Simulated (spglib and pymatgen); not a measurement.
**In₂Ag₂GeSe₆ structure problem**

The cell below is in an arbitrary setting: basis, origin, orientation and order of atoms are not standard.

```xyz
22
Lattice="5.5053 11.7417 0.7286 9.0984 7.9176 -4.7058 2.4333 11.1027 -6.2863" Properties=species:S:1:pos:R:3 pbc="T T T"
Ag     6.6452    16.7600    -3.1668
Ag     9.9899    23.3051    -6.9073
Ag     6.9701     9.2435    -3.3231
Ag    11.5406    16.0436    -4.2647
Ge    10.9451    19.5084    -5.7861
Ge     2.5261     4.1481    -0.4270
In     8.3832    16.8130    -6.9281
In     2.8326     9.1904    -4.0386
In    13.3275    20.8540    -8.3789
In     7.9490    13.2671    -5.0966
Se     6.6633    11.9520    -3.1661
Se    12.0051    21.5854    -6.2054
Se    11.9268    19.3990   -10.1122
Se     4.9759     7.6178    -4.1799
Se     9.7349    15.6034    -8.8932
Se    13.5203    23.4090    -9.1313
Se     9.6149    11.5952    -6.3280
Se    12.5128    17.7877    -6.2182
Se     8.8937    19.4341    -6.9552
Se     8.7919    15.7345    -4.5296
Se     6.4558    13.5153    -7.3082
Se     3.4153     6.1896    -1.2364
```

Task: What is the symmetry of this crystal? Give space group, standard cell and sites.

Result: Monoclinic, point group m, Pearson symbol mS44; the primitive cell holds 22 atoms. Sites, in one of the equivalent choices of origin:

Space group Cc (No. 9); a = 13.0083 Å, b = 7.6847 Å, c = 12.9466 Å, α = 90.00°, β = 109.41°, γ = 90.00°

```tsv
atom	site	symmetry	x	y	z
In	4a	1	0.0907	0.5923	0.4357
In	4a	1	0.2695	0.5643	0.2379
Ag	4a	1	0.1091	0.0920	0.2446
Ag	4a	1	0.4065	0.2085	0.0812
Ge	4a	1	0.3368	0.2662	0.4947
Se	4a	1	0.1447	0.2546	0.4465
Se	4a	1	0.0973	0.7405	0.2518
Se	4a	1	0.4127	0.5126	0.4380
Se	4a	1	0.4128	0.2384	0.6875
Se	4a	1	0.2171	0.2698	0.1243
Se	4a	1	0.3849	0.0146	0.4130
```

Structure: Materials Project mp-505607, relaxed with DFT. (spglib and pymatgen; tolerance 0.01 Å.)
